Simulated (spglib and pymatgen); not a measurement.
## BaHo2Te4 in Pnma

```cif
data_Ba4Ho8Te16
_chemical_formula_sum 'Ba4 Ho8 Te16'
_space_group_name_H-M_alt 'Pnma'
_space_group_IT_number 62
_space_group_name_Hall '-P 2ac 2n'
_cell_length_a 13.76778
_cell_length_b 4.46880
_cell_length_c 16.21576
_cell_angle_alpha 90.000
_cell_angle_beta 90.000
_cell_angle_gamma 90.000
loop_
_atom_site_label
_atom_site_type_symbol
_atom_site_symmetry_multiplicity
_atom_site_Wyckoff_symbol
_atom_site_fract_x
_atom_site_fract_y
_atom_site_fract_z
_atom_site_occupancy
Ba1 Ba 4 c 0.23871 0.25000 0.66950 1
Ho1 Ho 4 c 0.08092 0.25000 0.40323 1
Ho2 Ho 4 c 0.05889 0.25000 0.89016 1
Te1 Te 4 c 0.02740 0.75000 0.28425 1
Te2 Te 4 c 0.37397 0.25000 0.02808 1
Te3 Te 4 c 0.29570 0.25000 0.34065 1
Te4 Te 4 c 0.08935 0.25000 0.07568 1
```

**Question.** Do the factor-group analysis of the Γ-point phonons.

**Answer.** Point group mmm, 28 atoms in the primitive cell, 84 modes. Γ = 14Ag + 7B1g + 14B2g + 7B3g + 7Au + 14B1u + 7B2u + 14B3u. Acoustic: B1u + B2u + B3u. IR active: 13B1u + 6B2u + 13B3u. Raman active: 14Ag + 7B1g + 14B2g + 7B3g. Silent: 7Au. (Labels as in phonopy's character tables, standard setting.)

**Question.** Can this crystal be polar, piezoelectric or chiral, and how many independent tensor components has it?

**Answer.** 
```
Quantity                                                                                Value
------------------------  -------------------------------------------------------------------
Point group                                                                               mmm
Centre of inversion                                                                       yes
Chiral (Sohncke) group                                                                     no
Spontaneous polarisation                                                            forbidden
Dielectric tensor                                       3 independent; non-zero ε11, ε22, ε33
Piezoelectric tensor                                                                 all zero
Elastic tensor            9 independent; non-zero C11, C12, C13, C22, C23, C33, C44, C55, C66
```

(Cartesian frame: a along x, b in the xy plane; Voigt indices.)

Structure: Materials Project mp-17273, relaxed with DFT. Worked out with spglib and pymatgen to 0.01 Å.
